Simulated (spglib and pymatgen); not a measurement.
Space group Pnma (No. 62); a = 7.709 Å, b = 8.870 Å, c = 6.399 Å, α = β = γ = 90.00°

```tsv
atom	site	symmetry	x	y	z
Bi	4c	.m.	0.4386	0.2500	0.4910
Cl	8d	1	0.1726	0.0617	0.1404
Cl	4c	.m.	0.0529	0.2500	0.6422
```

Task: Compute the powder pattern for Cu Kα radiation (λ = 1.54184 Å).

Result: Simulated powder pattern, Cu Kα, λ = 1.54184 Å (kinematic, ideal powder, no thermal factors, no anomalous dispersion; the 30 strongest lines at most, above 1 %, up to 2θ = 90°):

```
2θ (°)  I/Imax (%)    hkl
------  ----------  -----
18.02          100  (101)
20.02           39  (020)
20.63           19  (111)
23.07           14  (200)
25.19           12  (210)
27.06           49  (121)
27.89           16  (002)
30.73           33  (220)
34.57           24  (022)
35.41           16  (131)
36.50           11  (202)
37.93           20  (212)
38.37           13  (230)
39.12           35  (311)
40.69           11  (040)
41.97           12  (222)
44.05           11  (103)
44.82           16  (141)
47.29          7.2  (240)
48.09          8.7  (232)
48.32          8.8  (410)
48.83           24  (123)
49.08           18  (331)
50.05          8.0  (042)
56.72           12  (412)
61.51           10  (143)
62.88           11  (511)
64.66          9.5  (432)
65.59          8.1  (351)
85.44          7.2  (434)
```

The structure is the DFT-relaxed one (GGA, GGA+U or r2SCAN) of Materials Project entry mp-22908. By spglib and pymatgen, symprec 0.01 Å.
